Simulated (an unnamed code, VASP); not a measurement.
**Cross-check of TePdSe between VASP and the unnamed code**

Wanted: the spread between two codes on one cell, functional and k mesh. Of the first pair: The structure shown is the start of the unnamed-code relaxation below; VASP solves that cell, so the two are compared at the walk's first step.

Program: the unnamed code. Level of theory: plane waves, with VASP 6.6.1 beside it; PBE. Results are calculated unless marked as measured.

**1. Starting point**

The cell holds 3 atoms: 1 Te, 1 Pd and 1 Se. Cell: a = 3.851 Å, b = 3.851 Å, c = 29.016 Å, α = 90.0°, β = 90.0°, γ = 120.0°. Vacuum lies along c. The height across the vacuum is the one that the program set for its solve, not the one typed.

**2. The unnamed code: relaxation, PBE**

The unnamed code runs on its default PAW (the set named soft_2) files.

The two programs are compared at the cell with which this relaxation starts, whose forces are those of its first step.

The input, input.yaml:

```yaml
crystal:
  lattice:
    - [3.85086349, 0.0, 0.0]
    - [-1.92543174, 3.33494561, 0.0]
    - [0.0, 0.0, 18.51915103]
  atoms:
    - { symbol: Te, position: [0.66666667, 0.33333333, 0.42958159] }
    - { symbol: Pd, position: [0.33333333, 0.66666667, 0.50556456] }
    - { symbol: Se, position: [0.0, 0.0, 0.57041841] }
  periodic: [true, true, false]
kpoints:
  mp_grid: { grid: [8, 8, 1] }
scf:
  occupations: { method: fermi_dirac, width: 0.05 }
hamiltonian:
  xc: pbe
  pseudopotentials: { kind: paw }
output:
  forces: true
  stress: true
relax:
  f_tol: 0.02
  max_steps: 50
  cell: {}
```

Launch:

```
$ dft run input.yaml --threads 4 --pin off --max-ram 8192MiB --backend cpu --events-out ev --progress --plain --runs-dir out
```

Numbers of over 12 decimals in the logs are rounded to 6 here.

The log of the run:

```text
Warning: crystal.periodic: the lattice vector that does not repeat stood 0.000° off the slab's normal, 18.519 Å along it as the deck builds it. The run solves the slab on a vector along the normal, 29.016 Å long, with every atom where it was (on the deck's vector they left 15.91 Å outside them, and the widest stretch free of ions among them is 1.41 Å). A fractional position that the run reports is one of the run's ce [...]
crystal.periodic: the lattice vector that does not repeat stood 0.000° off the slab's normal, 18.519 Å along it as the deck builds it. The run solves the slab on a vector along the normal, 29.016 Å long, with every atom where it was (on the deck's vector they left 15.91 Å outside them, and the widest stretch free of ions among them is 1.41 Å). A fractional position that the run reports is one of the run's cell, which [...]
Engine: dft, x86_64-unknown-linux-gnu
Pseudopotentials: kind: paw
Pseudopotential: Te, paw, valence charge 16, recommended cutoff 420 eV (normal), Te.paw
Pseudopotential: Pd, paw, valence charge 18, recommended cutoff 420 eV (normal), Pd.paw
Pseudopotential: Se, paw, valence charge 16, recommended cutoff 420 eV (normal), Se.paw
Functional definition: PBE
  parameter kappa = 0.804
  parameter beta = 0.066725
  exchange = pbe_x(kappa = kappa, mu = beta*pi^2/3)
  correlation = pbe_c(beta = beta)
Crystal: 3 atoms, lattice volume = 372.640 Å³
Basis set: ecut = 420 eV, 7297 PW (Γ), exchange–correlation on 54×54×400 points (8 copies of the dense FFT grid, shifted against one another)
Bands: 30, of which v1, the nominal top of the filled ones, is band 25 counted from 1 (24 counted from 0)
Symmetry: 6 space group operations
Space group: P3m1 (ITA 156), of the structure as read, at distance tolerance 7.2e-5 Å
k-points: 10 of 64 (time reversal used)
Non-local potential: Te, projectors of the file, l = 0: 2, l = 1: 2, l = 2: 2, l = 3: 2
Non-local potential: Pd, projectors of the file, l = 0: 2, l = 1: 2, l = 2: 2, l = 3: 1
Non-local potential: Se, projectors of the file, l = 0: 2, l = 1: 2, l = 2: 3, l = 3: 1
PAW form: soft (Blöchl's): semilocal exchange-correlation on the pseudo side does not see the compensation charge
PAW one-centre angular grid: Te, 590 points (default); XC on 64 Gauss nodes
PAW one-centre angular grid: Pd, 590 points (default); XC on 64 Gauss nodes
PAW one-centre angular grid: Se, 590 points (default); XC on 64 Gauss nodes
Initial density: superposition of atomic densities (neutral atoms: chi_scale 0, normalization atom), corrected by the library's trained network
Initial wavefunctions: pseudopotential atomic-orbital guess
Functional: x = pbe(κ = 0.804, μ = 0.219515), c = pbe(β = 0.066725)
SCF iter   1: F=—  HF=-19422.540630 eV  |F-HF|=—  |Δ(HF+E_count)|=         —  Δρ=1.79e-3  dr2=2.59e-2  ethr=1.77e-3  ⟨swp⟩=15.3  Hψ=2113  notcnv=0
[...]
SCF iter   7: F=-19422.575056 eV  HF=-19422.575055 eV  |F-HF|=1.86e-7  |Δ(HF+E_count)|=   5.04e-7  Δρ=8.41e-6  dr2=2.70e-7  ethr=6.00e-10  ⟨swp⟩=5.5  Hψ=1488  notcnv=0
SCF 3 converged in 7 iterations: F = -19422.575056 eV  dr2 = 2.70e-7
relax step   3: F+E_penalty+E_count = -19422.57505565 eV  Δ(F+E_penalty+E_count) = -4.002e-2 eV  max|allowed force component| = 8.208e-2 eV/Å  Δτ_max = 0.0706 Å  P = +0.031 N/m  Ω = 377.584 Å³  energy of the carried Pulay correction = -1.928e-4 eV  fix = [c, alpha, beta]  reactions: c +0.000 N/m  (7 SCF iters, dr2 threshold 3.00e-7 eV, accepted)
[...]
relax step   4: F+E_penalty+E_count = -19422.57579691 eV  Δ(F+E_penalty+E_count) = -7.413e-4 eV  max|allowed force component| = 1.611e-2 eV/Å  Δτ_max = 0.0122 Å  P = +0.083 N/m  Ω = 378.942 Å³  energy of the carried Pulay correction = -2.453e-4 eV  fix = [c, alpha, beta]  reactions: c +0.000 N/m  (7 SCF iters, dr2 threshold 3.00e-7 eV, accepted)
[...]
relax step   5: F+E_penalty+E_count = -19422.57584012 eV  Δ(F+E_penalty+E_count) = -4.321e-5 eV  max|allowed force component| = 3.524e-3 eV/Å  Δτ_max = 0.0016 Å  P = +0.024 N/m  Ω = 379.514 Å³  energy of the carried Pulay correction = -2.674e-4 eV  fix = [c, alpha, beta]  reactions: c +0.000 N/m  (7 SCF iters, dr2 threshold 1.09e-8 eV, accepted)
[...]
relax step   6: F+E_penalty+E_count = -19422.57607655 eV  Δ(F+E_penalty+E_count) = -2.364e-4 eV  max|allowed force component| = 3.473e-3 eV/Å  Δτ_max = 0.0000 Å  P = +0.022 N/m  Ω = 379.514 Å³  fix = [c, alpha, beta]  reactions: c +0.000 N/m  stress off target by 2.18e-2 N/m on what of the cell is left free  SCF on the basis re-selected at this cell (its energy is not comparable with the rows above)  (9 SCF iters)
basis re-selected at this cell: Δ(F+E_penalty+E_count) = -2.364e-4 eV, ΔP = -0.002 N/m vs the last step (what re-selecting the basis moved, of the pressure what is left beyond the Pulay correction that the steps carried, after the strain that the cell walked since its last selection, with what the two solves' SCF thresholds leave and, on support functions, any second-order correction that the steps lacked; it is no m [...]
SCF converged after 9 iterations
Free energy (F): -19422.576077 eV
Harris-Foulkes:  -19422.576077 eV  (|F-HF|=4.80e-10)
Internal energy: -19422.575379 eV  (E = F + TS)
E sigma→0 (E₀):  -19422.575728 eV
Entropy (-TS):   -0.000697 eV (-0.232 meV/atom)
Fermi energy:    -4.857681 eV
--- Per-component energies (eV) ---
  E_band       = -1676.177390
  E_kinetic    = 810.082607
  E_local      = -107993.558384  (includes V_loc(G=0)·N_el)
  E_nonlocal   = -689.230636
  E_hartree    = 53549.997033
  E_xc         = -396.239725
  E_vxc        = -412.673842  (∫ρ·V_xc dr)
  E_paw        = -10323.924483  (= ΣΔE_a)
  E_vpaw       = -490.790691  (= ΣTr[D̂ρ^β])
  E_aug_tail   = -0.000587  (compensation charges beyond the density's cutoff)
  E_ewald      = 45620.298795
  E_smearing   = -0.000697  (= −TS)
  E_closure    = 0.000000  (closes the sum)
  Σ components = -19422.576077   (vs F -19422.576077, Δ=0.00e0)
--- Forces (eV/Å), atoms counted from 1 ---
  atom   1  Te    -0.00000000     0.00000000    -0.00347249
  atom   2  Pd    -0.00000000    -0.00000000     0.00077817
  atom   3  Se     0.00000000    -0.00000000     0.00269438
  max |Σ_I F_I| component: 6.16e-8 eV/Å
--- 2D stress c σ (N/m, compression-positive) ---
        0.021834      -0.000000       0.000000
       -0.000000       0.021834       0.000000
        0.000000       0.000000       0.000000
  P = ½ c Tr σ = 0.0218 N/m
--- Relaxed structure (5 steps of the walk, 5 accepted, 1 SCFs on fresh bases) ---
  F+E_penalty+E_count = -19422.57607655 eV   max|allowed force component| = 3.473e-3 eV/Å   (the final SCF, on the basis selected at the relaxed cell)
  cell:  # Å, volume = 379.5135 Å³
    - [3.886215, -2.9132523873990085e-9, 0]
    - [-1.943108, 3.365561, 0]
    - [0, 0, 29.016357]
  atoms:
    - { symbol: Te, position: [0.666667, 0.333333, 0.273208] }
    - { symbol: Pd, position: [0.333333, 0.666667, 0.321925] }
    - { symbol: Se, position: [-1.4272812099646373e-18, -4.757604042824641e-19, 0.365765] }
```

Elapsed: 11 s, on 4 threads of Intel Xeon Platinum 8488C (Sapphire Rapids), shared host; peak memory 0.76 GiB.

**3. VASP: single point, PBE, start cell, pair 1**

The same cell, functional, mesh and smearing now go to VASP, with its own data sets.

Lines of VASP's logs that name or quote its potential files are left out.

The input, INCAR:

```
SYSTEM = TePdSe
PREC = Accurate
ENCUT = 400
EDIFF = 1E-06
NELM = 120
ISMEAR = -1
SIGMA = 0.05
LREAL = .FALSE.
ALGO = Normal
GGA = PE
NBANDS = 17
LASPH = .TRUE.
LORBIT = 11
LWAVE = .FALSE.
LCHARG = .FALSE.
ISIF = 2
LDIPOL = .TRUE.
IDIPOL = 3
DIPOL = 0.5 0.5 0.32
LVHAR = .TRUE.
GGA_COMPAT = .FALSE.
EFERMI = MIDGAP
NELMDL = -8
KPAR = 2
```

The input, POSCAR:

```
TePdSe
1.0
    3.8508630000      0.0000000000      0.0000000000
   -1.9254320000      3.3349460000      0.0000000000
    0.0000000000      0.0000000000     29.0163570000
Te Pd Se
1 1 1
Direct
    0.6666668898      0.3333334333      0.2741724607
    0.3333333699      0.6666665667      0.3226671770
    0.0000000000      0.0000000000      0.3640589685
```

The input, KPOINTS:

```
Automatic mesh
0
Gamma
8 8 1
0 0 0
```

Potentials, in the order of the species: Te, Pd and Se (PBE family, release 64).

Launch:

```
$ mpirun -np 2 vasp_std
```

The log of the run:

```text
[banner, memory and clock lines left out]
running    2 mpi-ranks, on    1 nodes
 distrk:  each k-point on    1 cores,    2 groups
 distr:  one band on    1 cores,    1 groups

 POSCAR found type information on POSCAR TePdSe
 POSCAR found :  3 types and       3 ions
 LDA part: xc-table for (Slater+PW92), standard interpolation
 POSCAR, INCAR and KPOINTS ok, starting setup
 FFT: planning ... GRIDC
 FFT: planning ... GRID_SOFT
 FFT: planning ... GRID
 WAVECAR not read
 entering main loop
       N       E                     dE             d eps       ncg     rms          rms(c)
DAV:   1     0.149312457241E+03    0.14931E+03   -0.59998E+03   348   0.731E+02
DAV:   2     0.217507583448E+01   -0.14714E+03   -0.13839E+03   511   0.152E+02
DAV:   3    -0.126959926419E+02   -0.14871E+02   -0.14591E+02   394   0.592E+01
DAV:   4    -0.130983400415E+02   -0.40235E+00   -0.40165E+00   469   0.105E+01
DAV:   5    -0.131072625650E+02   -0.89225E-02   -0.89220E-02   508   0.140E+00
DAV:   6    -0.131073207760E+02   -0.58211E-04   -0.58210E-04   486   0.118E-01
DAV:   7    -0.131073223417E+02   -0.15657E-05   -0.15658E-05   498   0.167E-02
DAV:   8    -0.131073223545E+02   -0.12789E-07   -0.12734E-07   382   0.179E-03    0.104E+01
DAV:   9    -0.127733842025E+02    0.33394E+00   -0.44702E+00   466   0.211E+01    0.716E+00
DAV:  10    -0.125845142982E+02    0.18887E+00   -0.21318E+00   391   0.139E+01    0.322E+00
DAV:  11    -0.125201420067E+02    0.64372E-01   -0.20084E-01   428   0.406E+00    0.626E-01
DAV:  12    -0.125161291679E+02    0.40128E-02   -0.34306E-02   437   0.169E+00    0.223E-01
DAV:  13    -0.125161221167E+02    0.70511E-05   -0.45967E-03   451   0.478E-01    0.119E-01
DAV:  14    -0.125160936613E+02    0.28455E-04   -0.13334E-03   419   0.191E-01    0.620E-02
[...]
DAV:  18    -0.125161289812E+02   -0.55324E-04   -0.13055E-05   398   0.172E-02    0.504E-03
DAV:  19    -0.125161727449E+02   -0.43764E-04   -0.57128E-06   401   0.106E-02    0.306E-03
DAV:  20    -0.125162137808E+02   -0.41036E-04   -0.34225E-06   346   0.546E-03    0.165E-03
DAV:  21    -0.125162286050E+02   -0.14824E-04   -0.76428E-07   328   0.484E-03    0.118E-03
DAV:  22    -0.125162461029E+02   -0.17498E-04   -0.74111E-07   335   0.315E-03    0.681E-04
DAV:  23    -0.125162486860E+02   -0.25831E-05   -0.42498E-08   384   0.860E-04    0.542E-04
DAV:  24    -0.125162527978E+02   -0.41118E-05   -0.78523E-08   337   0.935E-04    0.261E-04
DAV:  25    -0.125162537059E+02   -0.90814E-06   -0.29108E-08   364   0.467E-04
   1 F= -.12516254E+02 E0= -.12515894E+02  d E =-.718551E-03
```

Hardware: 2 MPI ranks of Intel Xeon Platinum 8259CL at 2.50GHz (Skylake/Cascade Lake), shared host.

Parts of OUTCAR (step 3):

```text
ion  position               nearest neighbor table
   1  0.667  0.333  0.274-   2 2.63   2 2.63   2 2.63
   2  0.333  0.667  0.323-   3 2.53   3 2.53   3 2.53   1 2.63   1 2.63   1 2.63
   3  0.000  0.000  0.364-   2 2.53   2 2.53   2 2.53

  LATTYP: Found a hexagonal cell.
 ALAT       =     3.8508630000
 C/A-ratio  =     7.5350270835

 Subroutine GETGRP returns: Found  6 space group operations
 (whereof  6 operations were pure point group operations)

The static configuration has the point symmetry C_3v.

 Found     10 irreducible k-points:

   k-points           NKPTS =     10   k-points in BZ     NKDIM =     10   number of bands    NBANDS=     17

   dimension x,y,z NGX =    28 NGY =   28 NGZ =  192
   dimension x,y,z NGXF=    56 NGYF=   56 NGZF=  384

   ENCUT  =  400.0 eV  29.40 Ry    5.42 a.u.   6.28  6.28 47.32*2*pi/ulx,y,z

   NELECT =      22.0000    total number of electrons

 k-points in reciprocal lattice and weights: Automatic mesh
   0.00000000  0.00000000  0.00000000       0.016
   0.12500000  0.00000000  0.00000000       0.094
   0.25000000  0.00000000  0.00000000       0.094
   0.37500000 -0.00000000  0.00000000       0.094
   0.50000000  0.00000000  0.00000000       0.047
   0.12500000  0.12500000  0.00000000       0.094
   0.25000000  0.12500000  0.00000000       0.188
   0.37500000  0.12500000  0.00000000       0.188
   0.25000000  0.25000000  0.00000000       0.094
   0.37500000  0.25000000  0.00000000       0.094

 dipolmoment           0.000000      0.000000      0.055653 electrons x Angstroem

 average (electrostatic) potential at core
       1 -97.5841       2 -84.4037       3 -61.2398

 E-fermi :  -2.6778

 k-point     1 :       0.0000    0.0000    0.0000
  band No.  band energies     occupation
    ...
      7      -6.3151      2.00000
      8      -4.7096      2.00000
      9      -3.4897      2.00000
     10      -2.8999      1.97673
     11      -2.8999      1.97673
     12      -0.8203      0.00000
     13      -0.8203      0.00000
     14       1.0066      0.00000
     15       1.8342      0.00000
     16       1.9670      0.00000
    ...

 k-point     2 :       0.1250    0.0000    0.0000
  band No.  band energies     occupation
    ...
      7      -6.3780      2.00000
      8      -4.8751      2.00000
      9      -3.5524      2.00000
     10      -3.1916      1.99993
     11      -3.0821      1.99939
     12      -1.6832      0.00000
     13      -0.9784      0.00000
     14       1.3284      0.00000
     15       2.1168      0.00000
     16       2.2229      0.00000
    ...

 k-point     3 :       0.2500    0.0000    0.0000
  band No.  band energies     occupation
    ...
      7      -6.4482      2.00000
      8      -5.3479      2.00000
      9      -4.3221      2.00000
     10      -3.6817      2.00000
     11      -3.2530      1.99998
     12      -2.3849      0.00570
     13      -1.1083      0.00000
     14       1.8689      0.00000
     15       2.2912      0.00000
     16       2.7722      0.00000
    ...

  Total        1.6459925      1.6459933      1.3191319     -0.0000002      0.0000000      0.0000000
  in kB        7.0769914      7.0769949      5.6716451     -0.0000011      0.0000000      0.0000000
  external PRESSURE =       6.6085438 kB  Pullay stress =       0.0000000 kB

  energy-cutoff  :      400.00
  volume of cell :      372.64
      direct lattice vectors                 reciprocal lattice vectors
     3.850863000  0.000000000  0.000000000     0.259682050  0.149927504  0.000000000
    -1.925432000  3.334946000  0.000000000     0.000000000  0.299854930  0.000000000
     0.000000000  0.000000000 29.016357000     0.000000000  0.000000000  0.034463320

 POSITION                                       TOTAL-FORCE (eV/Angst)
 -----------------------------------------------------------------------------------
      1.92543      1.11165      7.95549         0.000000     -0.000000     -0.350664
     -0.00000      2.22330      9.36263        -0.000000     -0.000000     -0.385623
      0.00000      0.00000     10.56366         0.000000      0.000000      0.736287
 -----------------------------------------------------------------------------------
    total drift:                               -0.000260      0.000013     -0.001010

  FREE ENERGIE OF THE ION-ELECTRON SYSTEM (eV)
  ---------------------------------------------------
  free  energy   TOTEN  =       -12.5162537059 eV

  energy  without entropy=      -12.5155351545  energy(sigma->0) =      -12.51589443

 vacuum level on the upper side and lower side of the slab         2.531         1.747

 total charge
# of ion       s       p       d       tot
------------------------------------------
    1        1.393   1.906   0.051   3.350
    2        0.507   0.667   8.441   9.615
    3        1.481   2.235   0.045   3.761
--------------------------------------------------
tot          3.382   4.808   8.537  16.726

[... 3 further parts left out ...]
```

**4. Side by side**

Known differences besides the potentials themselves: the unnamed code cuts the interaction across the vacuum, VASP repeats the sheet with a dipole correction (LDIPOL); the data sets hold 50 valence electrons in the unnamed code (on its default PAW (the set named soft_2) files) and 22 in VASP; the cutoff is 420 eV in the unnamed code and 400 eV in VASP. Total energies have different zeros and are not compared.

Forces (eV/Å; atoms numbered as in POSCAR):

```tsv
atom	unnamed code x, y, z	VASP x, y, z
Te1	0.000, 0.000, -0.366	0.000, 0.000, -0.351
Pd2	0.000, 0.000, -0.371	0.000, 0.000, -0.386
Se3	0.000, 0.000, 0.737	0.000, 0.000, 0.736
```

The forces differ by 7.2 meV/Å r.m.s., which is 2.4 % of the r.m.s. force of 0.301 eV/Å (both taken over all components). Where the cell holds vacuum, a pressure given here is an average over it and none of the material.

**5. The unnamed code: relaxation, PBE**

This run makes the geometry at which the two programs are then compared.

The structure compared here is the end of the unnamed-code relaxation.

This is the run of step 2 again, met here at its other cell.

**6. VASP: single point, PBE, relaxed cell, pair 2**

The same cell, functional, mesh and smearing now go to VASP, with its own data sets.

INCAR is that of step 3.

The input, POSCAR:

```
TePdSe
1.0
    3.8862153455     -0.0000000029      0.0000000000
   -1.9431076702      3.3655612152      0.0000000000
    0.0000000000      0.0000000000     29.0163566803
Te Pd Se
1 1 1
Direct
    0.6666666667      0.3333333333      0.2732081579
    0.3333333333      0.6666666667      0.3219253739
    0.0000000000      0.0000000000      0.3657651013
```

KPOINTS is that of step 3.

Launch:

```
$ mpirun -np 2 vasp_std
```

The log of the run:

```text
[... set-up lines as in an earlier step ...]
 entering main loop
       N       E                     dE             d eps       ncg     rms          rms(c)
DAV:   1     0.153726811622E+03    0.15373E+03   -0.58082E+03   340   0.724E+02
DAV:   2     0.187120315057E+01   -0.15186E+03   -0.14597E+03   539   0.149E+02
DAV:   3    -0.128608410432E+02   -0.14732E+02   -0.14639E+02   394   0.597E+01
DAV:   4    -0.131404553610E+02   -0.27961E+00   -0.27937E+00   510   0.966E+00
[...]
DAV:  25    -0.125578706326E+02   -0.13425E-05   -0.29538E-08   362   0.461E-04    0.162E-04
DAV:  26    -0.125578717750E+02   -0.11424E-05   -0.24835E-08   287   0.341E-04    0.577E-05
DAV:  27    -0.125578720767E+02   -0.30170E-06   -0.45563E-09   338   0.205E-04
   1 F= -.12557872E+02 E0= -.12557498E+02  d E =-.748253E-03
```

From OUTCAR (step 6):

```text
  Total       -0.0686716     -0.0686716     -0.0741595     -0.0000000      0.0000000     -0.0000000
  in kB       -0.2899083     -0.2899083     -0.3130763     -0.0000000      0.0000000     -0.0000000
  external PRESSURE =      -0.2976310 kB  Pullay stress =       0.0000000 kB

 POSITION                                       TOTAL-FORCE (eV/Angst)
 -----------------------------------------------------------------------------------
      1.94311      1.12185      7.92751        -0.000000      0.000000      0.011904
      0.00000      2.24371      9.34110         0.000000      0.000000     -0.012515
      0.00000      0.00000     10.61317         0.000000      0.000000      0.000611
 -----------------------------------------------------------------------------------
    total drift:                                0.000000     -0.000000     -0.000289

  FREE ENERGIE OF THE ION-ELECTRON SYSTEM (eV)
  ---------------------------------------------------
  free  energy   TOTEN  =       -12.5578720767 eV

  energy  without entropy=      -12.5571238240  energy(sigma->0) =      -12.55749795

[... 1 part as in an earlier step ...]

[... 2 further parts left out ...]
[key lines of the parts left out:]
E-fermi :  -2.7698
```

**7. Differences**

What differs besides the data sets and the points named for the pairs above, as far as they apply: the data sets hold 50 valence electrons in the unnamed code (on its default PAW (the set named soft_2) files) and 22 in VASP. Total energies have different zeros and are not compared.

Compared:

```tsv
quantity	unnamed code	VASP	difference
gap on the k mesh (eV)	0.503	0.491	+0.011
```

The largest component of a force difference here is 15 meV/Å. A gap on the mesh is an upper bound, since the band edges may lie between its points. Where the cell holds vacuum, a pressure given here is an average over it and none of the material.

(Part 1 of 2 ends here.)

[Lines on the potential files, build, host, timing and source positions are cut from VASP's logs without a mark.]

[Logs are printed without paths, hosts, clocks, repeated set-up lines and the standing remarks that a program may print on its own settings, such as how far it seeks lower states.]

[Hosts, paths, dates, database ids (printed as entryN), source tags and the programs' standing remarks are cut or masked in the printed files.]

[VASP runs that did not converge can be left out without a line of their own.]
